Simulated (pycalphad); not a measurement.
All values are pycalphad results on the COST 507 light-alloy database (1999) (1 atm), not direct measurements. The database dates from 1999; later assessments differ in places, in temperatures and in the compounds included.

Molar enthalpy of Al-0.38Zn-0.22Sn (at.%) in equilibrium (SER reference):

```
T (K)  H (kJ/mol)          phases
-----  ----------  --------------
1100        34.19          liquid
1060        32.92          liquid
1020        31.65          liquid
980         30.39          liquid
940         29.12          liquid
900         17.31    fcc + liquid
860         15.87    fcc + liquid
820         14.59    fcc + liquid
780         13.34    fcc + liquid
740         12.12    fcc + liquid
700         10.92    fcc + liquid
660          9.75    fcc + liquid
620          8.60    fcc + liquid
580          7.47    fcc + liquid
540          6.36    fcc + liquid
500          5.27    fcc + liquid
460          4.18  fcc + bct (Sn)
420          3.13  fcc + bct (Sn)
380          2.09  fcc + bct (Sn)
```

Cooling from 940 K to 460 K, across the freezing range, releases 24.9 kJ/mol, or 912 J/g. The slope is 32 J/(mol K) in the liquid and 26 J/(mol K) just below the solidus, where it includes any heat of precipitation. Liquidus 931 K, solidus 500 K. Changes were sought between steps of 40 K, so a narrower field can be missed.
